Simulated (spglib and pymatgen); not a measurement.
Simulated powder pattern, Cu Kα1, λ = 1.54056 Å (kinematic, ideal powder, no thermal factors, no anomalous dispersion; the 14 strongest lines at most, above 1 %, up to 2θ = 90°):

| 2θ (°) | I/Imax (%) |
|---|---|
| 13.40 | 46 |
| 26.25 | 19 |
| 27.40 | 9.6 |
| 31.63 | 100 |
| 34.49 | 6.3 |
| 41.27 | 11 |
| 45.07 | 34 |
| 45.60 | 35 |
| 47.74 | 11 |
| 56.55 | 17 |
| 66.05 | 10 |
| 74.70 | 14 |
| 75.47 | 14 |
| 83.94 | 11 |

Q: Pick the candidate that matches the pattern.
(A) YSF, P6₃/mmc (No. 194), a = b = 4.0318 Å, c = 16.7198 Å, α = β = 90.00°, γ = 120.00°
(B) NaYS2, R-3m, hexagonal axes (No. 166), a = b = 3.9755 Å, c = 19.8026 Å, α = β = 90.00°, γ = 120.00°
(C) Y2ZnS4, Fd-3m, origin choice 1 (No. 227), a = b = c = 11.0323 Å, α = β = γ = 90.00°
(D) Na2SO4, Cmcm (No. 63), a = 5.5688 Å, b = 8.8280 Å, c = 6.9012 Å, α = β = γ = 90.00°

A: B, NaYS2, R-3m, hexagonal axes (No. 166), a = b = 3.9755 Å, c = 19.8026 Å, α = β = 90.00°, γ = 120.00°

Other candidates: Y2ZnS4, DFT-relaxed, Materials Project mp-1001015; YSF, DFT-relaxed, Materials Project mp-3632; Na2SO4, DFT-relaxed, Materials Project mp-3143.

The structure is the DFT-relaxed one (GGA, GGA+U or r2SCAN) of Materials Project entry mp-10226. Worked out with spglib and pymatgen to 0.01 Å.
